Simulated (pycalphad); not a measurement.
All values are pycalphad results on the COST 507 light-alloy database (1999) (1 atm), not direct measurements. These are 1990s assessments: newer ones move some temperatures and phases. Phase fractions are per mole of atoms.

Q: Give the equilibrium state of Mg-6.38Cu-14.61Zn (at.%) at 700 K.

A: hcp, fraction 0.580, with 0.01 Cu, 1.8 Zn at.%; LAVES_C15, fraction 0.233, with 24.1 Cu, 42.3 Zn at.%; liquid, fraction 0.187, with 4.1 Cu, 19.8 Zn at.%.

Q: Give the equilibrium state of Mg-6.38Cu-14.61Zn (at.%) at 450 K.

A: hcp, fraction 0.690, with <0.01 Cu, 0.50 Zn at.%; LAVES_C15, fraction 0.235, with 21.8 Cu, 44.9 Zn at.%; LAVES_C36, fraction 0.075, with 16.9 Cu, 49.8 Zn at.%.

Database names, with the compositions (at.%) that they take in these runs: LAVES_C15: Zn 42-45 Mg 33 Cu 22-24; LAVES_C36: Zn 49 Mg 33 Cu 17.
